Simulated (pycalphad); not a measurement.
CALPHAD calculation (pycalphad, COST 507 light-alloy database (1999)), 1 atm. The data set is of 1999 and partly superseded. Kinetics are ignored, which matters at the lower temperatures.

Q: How does the equilibrium phase assembly of Al-13.13Cu-0.8269Li (wt.%) change on cooling from 1100 K to 400 K?

A: 
| T (K) | phases above | phases below |
|---|---|---|
| 897.3 | liquid | fcc + liquid |
| 806.4 | fcc + liquid | ALCULI_TB + fcc + liquid |
| 806.2 | ALCULI_TB + fcc + liquid | ALCULI_TB + fcc |
| 670.3 | ALCULI_TB + fcc | ALCULI_T1 + ALCULI_TB + fcc |
Changes were sought between steps of 20 K, so a narrower field can be missed.

Database names, with the compositions (at.%) that they take in these runs: ALCULI_TB: Al 60 Cu 32 Li 8; ALCULI_T1: Al 50 Cu 25 Li 25.
